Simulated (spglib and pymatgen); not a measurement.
Space group R-3m, hexagonal axes (No. 166); a = b = 4.3114 Å, c = 21.1346 Å, α = β = 90.00°, γ = 120.00°

| atom | site | symmetry | x | y | z |
|---|---|---|---|---|---|
| Tm | 6c | 3m | 0.0000 | 0.0000 | 0.2544 |
| Sb | 3a | -3m | 0.0000 | 0.0000 | 0.0000 |
| Te | 3b | -3m | 0.0000 | 0.0000 | 0.5000 |

### Question
Do the factor-group analysis of the Γ-point phonons.

### Answer
Point group -3m, 4 atoms in the primitive cell, 12 modes. Γ = A1g + Eg + 3A2u + 3Eu. Acoustic: A2u + Eu. IR active: 2A2u + 2Eu. Raman active: A1g + Eg. Silent: none. (Labels as in phonopy's character tables, standard setting.)

Coordinates from mp-1216529 of the Materials Project (computed, not measured). Worked out with spglib and pymatgen to 0.01 Å.
